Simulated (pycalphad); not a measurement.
# Effect of Zn content in Al-Zn-Sn

All values are pycalphad results on the COST 507 light-alloy database (1999) (1 atm), not direct measurements. The data set is of 1999 and partly superseded. Phase fractions are per mole of atoms.

One of these alloys has its liquidus at 651 °C, its solidus at 218 °C, and holds fcc 1.00, liquid under 0.01 at 227 °C. Which?
A. Al-25.52Zn-0.42Sn (at.%)
B. Al-3.19Zn-0.42Sn (at.%)
C. Al-6.38Zn-0.42Sn (at.%)
D. Al-1.59Zn-0.42Sn (at.%)
E. Al-9.57Zn-0.42Sn (at.%)

D, Al-1.59Zn-0.42Sn (at.%). The others: Al-3.19Zn-0.42Sn (at.%), liquidus 645, solidus 209; Al-6.38Zn-0.42Sn (at.%), liquidus 634, solidus 197; Al-9.57Zn-0.42Sn (at.%), liquidus 623, solidus 197; Al-25.52Zn-0.42Sn (at.%), liquidus 574, solidus 198
